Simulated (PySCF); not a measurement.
Gas-phase reaction: 2 InI + 3 Cl2 = 2 InCl2 + 2 ICl

Method: PySCF energies (xtb for GFN2) plus ideal-gas RRHO corrections (1 bar). † marks an energy on the PBE0/def2-TZVP geometry and frequencies; other levels use their own. MP2 freezes the core. Open shells (unrestricted): InCl2 (multiplicity 2); the rest are closed-shell singlets. GFN2 has no spin-polarisation term. B3LYP is the form with VWN-RPA correlation. I, In: scalar-relativistic def2 core potential, no spin-orbit coupling. InCl2: computed as isolated molecules; such fragments, hydroxides, amides, oligomers or adducts are transient or little studied in the gas. MP2 isn't extrapolated to the basis-set limit.

```json
[
 {"level": "B3LYP/def2-TZVP†", "ΔH°(298 K), kJ": "-249"},
 {"level": "BLYP/def2-TZVP†", "ΔH°(298 K), kJ": "-230"},
 {"level": "GFN2-xTB", "ΔH°(298 K), kJ": "-138"},
 {"level": "HF/def2-TZVP†", "ΔH°(298 K), kJ": "___"},
 {"level": "MP2/def2-TZVPP†", "ΔH°(298 K), kJ": "___"},
 {"level": "PBE/def2-SVP", "ΔH°(298 K), kJ": "___"},
 {"level": "PBE0/def2-QZVP†", "ΔH°(298 K), kJ": "-274"},
 {"level": "PBE0/def2-SVP†", "ΔH°(298 K), kJ": "-295"},
 {"level": "r2SCAN/def2-TZVP†", "ΔH°(298 K), kJ": "-306"},
 {"level": "LDA/def2-TZVP†", "ΔH°(298 K), kJ": "___"},
 {"level": "ωB97X-V/def2-TZVP†", "ΔH°(298 K), kJ": "-290"}
]
```

**Question.** What belongs in the gaps?

**Answer.** 
- HF/def2-TZVP†, ΔH°(298 K), kJ: -357
- MP2/def2-TZVPP†, ΔH°(298 K), kJ: -261
- PBE/def2-SVP, ΔH°(298 K), kJ: -273
- LDA/def2-TZVP†, ΔH°(298 K), kJ: -254
